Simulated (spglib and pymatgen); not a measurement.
**Tl₂CN₂ in P-1**

Space group P-1 (No. 2); a = 5.3229 Å, b = 6.8537 Å, c = 9.8510 Å, α = 99.24°, β = 98.54°, γ = 112.29°

```csv
atom,site,symmetry,x,y,z
Tl,2i,1,0.1772,0.8080,0.0446
Tl,2i,1,0.8865,0.0762,0.3232
Tl,2i,1,0.5951,0.4686,0.3165
C,2i,1,0.2394,0.7791,0.3554
C,1e,-1,0.5000,0.5000,0.0000
N,2i,1,0.4108,0.7569,0.2901
N,2i,1,0.7187,0.5102,0.0705
N,2i,1,0.0580,0.8012,0.4130
```

Q: Generate every atomic position in the conventional cell.

A: 15 atoms, in fractional coordinates:

| atom | x | y | z |
|---|---|---|---|
| Tl | 0.1772 | 0.8080 | 0.0446 |
| Tl | 0.8228 | 0.1920 | 0.9554 |
| Tl | 0.1135 | 0.9238 | 0.6768 |
| Tl | 0.8865 | 0.0762 | 0.3232 |
| Tl | 0.4049 | 0.5314 | 0.6835 |
| Tl | 0.5951 | 0.4686 | 0.3165 |
| C | 0.2394 | 0.7791 | 0.3554 |
| C | 0.7606 | 0.2209 | 0.6446 |
| C | 0.5000 | 0.5000 | 0.0000 |
| N | 0.4108 | 0.7569 | 0.2901 |
| N | 0.5892 | 0.2431 | 0.7099 |
| N | 0.2813 | 0.4898 | 0.9295 |
| N | 0.7187 | 0.5102 | 0.0705 |
| N | 0.0580 | 0.8012 | 0.4130 |
| N | 0.9420 | 0.1988 | 0.5870 |

The structure is the DFT-relaxed one (GGA, GGA+U or r2SCAN) of Materials Project entry mp-570443. (spglib and pymatgen; tolerance 0.01 Å.)
